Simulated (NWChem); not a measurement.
```
                SMILES    formula       geometry optimised at
-  -------------------  ---------  --------------------------
A          OB(C(F)=C)F   C2H3BF2O  B3LYP/6-31G* (spherical d)
B        F[Si](CN)(N)F  CH6F2N2Si  B3LYP/6-31G* (spherical d)
C  C[C@@H](F)[SiH](F)F   C2H5F3Si               PBE0/def2-SVP
D        N[Si](N)(F)CF  CH6F2N2Si  B3LYP/6-31G* (spherical d)
```

Rank by dipole moment, lowest first, as NWChem gives it at Hartree-Fock/def2-TZVP. Flexible species stand in one conformer each, which need not be the lowest.

A (1.91 D), B (2.37 D), D (2.88 D), C (3.52 D)
